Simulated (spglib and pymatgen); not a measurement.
Simulated powder pattern, Co Kα, λ = 1.79026 Å (kinematic, ideal powder, no thermal factors, no anomalous dispersion; the 14 strongest lines at most, above 1 %, up to 2θ = 90°):

| 2θ (°) | I/Imax (%) |
|---|---|
| 36.58 | 21 |
| 37.16 | 39 |
| 38.70 | 9.8 |
| 39.79 | 34 |
| 41.69 | 23 |
| 43.61 | 75 |
| 44.56 | 100 |
| 46.85 | 50 |
| 48.53 | 26 |
| 50.34 | 12 |
| 74.82 | 38 |
| 76.11 | 18 |
| 78.11 | 27 |
| 79.54 | 32 |

Which structure gives this pattern?
(A) Ni3Mo3C, Fd-3m, origin choice 1 (No. 227), a = b = c = 11.0676 Å, α = β = γ = 90.00°
(B) Hf4NiP, P4/mcc (No. 124), a = b = 6.4255 Å, c = 5.2404 Å, α = β = γ = 90.00°
(C) Hf9NiMo4, P6₃/mmc (No. 194), a = b = 8.7133 Å, c = 8.4194 Å, α = β = 90.00°, γ = 120.00°
(D) Hf2Ni2Sn, P4₂/mnm (No. 136), a = b = 7.0688 Å, c = 6.7870 Å, α = β = γ = 90.00°

C, Hf9NiMo4, P6₃/mmc (No. 194), a = b = 8.7133 Å, c = 8.4194 Å, α = β = 90.00°, γ = 120.00°

Other candidates: Hf4NiP, DFT-relaxed, Materials Project mp-1102542; Hf2Ni2Sn, DFT-relaxed, Materials Project mp-510041; Ni3Mo3C, DFT-relaxed, Materials Project mp-569179.

Coordinates from mp-1194426 of the Materials Project (computed, not measured). Analysis: spglib and pymatgen, 0.01 Å.
